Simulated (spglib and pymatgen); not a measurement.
**Ce(PIr)2 in P4/nmm**

Space group P4/nmm, origin choice 1 (No. 129); a = 4.166 Å, b = 4.166 Å, c = 9.550 Å, α = 90.00°, β = 90.00°, γ = 90.00°

| atom | site | symmetry | x | y | z |
|---|---|---|---|---|---|
| Ce | 2c | 4mm | 0.0000 | 0.5000 | 0.2423 |
| P | 2a | -4m2 | 0.0000 | 0.0000 | 0.0000 |
| P | 2c | 4mm | 0.5000 | 0.0000 | 0.3601 |
| Ir | 2b | -4m2 | 0.5000 | 0.5000 | 0.5000 |
| Ir | 2c | 4mm | 0.5000 | 0.0000 | 0.1131 |

Question: Expand the sites to the full conventional cell.

Answer: 10 atoms, in fractional coordinates:

| atom | x | y | z |
|---|---|---|---|
| Ce | 0.0000 | 0.5000 | 0.2423 |
| Ce | 0.5000 | 0.0000 | 0.7577 |
| P | 0.0000 | 0.0000 | 0.0000 |
| P | 0.5000 | 0.5000 | 0.0000 |
| P | 0.0000 | 0.5000 | 0.6399 |
| P | 0.5000 | 0.0000 | 0.3601 |
| Ir | 0.0000 | 0.0000 | 0.5000 |
| Ir | 0.5000 | 0.5000 | 0.5000 |
| Ir | 0.0000 | 0.5000 | 0.8869 |
| Ir | 0.5000 | 0.0000 | 0.1131 |

Structure: Materials Project mp-1079211, relaxed with DFT. By spglib and pymatgen, symprec 0.01 Å.
